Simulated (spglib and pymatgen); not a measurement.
```
CELL_PARAMETERS angstrom
      4.09788     0.00000     0.00000
     -2.04894     3.54887     0.00000
      0.00000     0.00000    16.11868
ATOMIC_POSITIONS crystal
  Cs 0.33333 0.66667 0.25000
  Cs 0.66667 0.33333 0.75000
  Tb 0.00000 0.00000 0.00000
  Tb 0.00000 0.00000 0.50000
  S  0.33333 0.66667 0.59112
  S  0.66667 0.33333 0.40888
  S  0.66667 0.33333 0.09112
  S  0.33333 0.66667 0.90888
```

Question: Give the reciprocal lattice vectors (with 2π) and the volume of the Brillouin zone.

Answer: rows in 1/Å:
```
1.5333  0.8852  0.0000
0.0000  1.7705  0.0000
0.0000  0.0000  0.3898
```

Zone volume 1.058 Å⁻³.

Question: Reduce the Γ-centred 12×12×4 Monkhorst–Pack mesh by symmetry and time reversal: how many points are left?

Answer: 57 of 576.

Coordinates from mp-972199 of the Materials Project (computed, not measured). By spglib and pymatgen, symprec 0.01 Å.
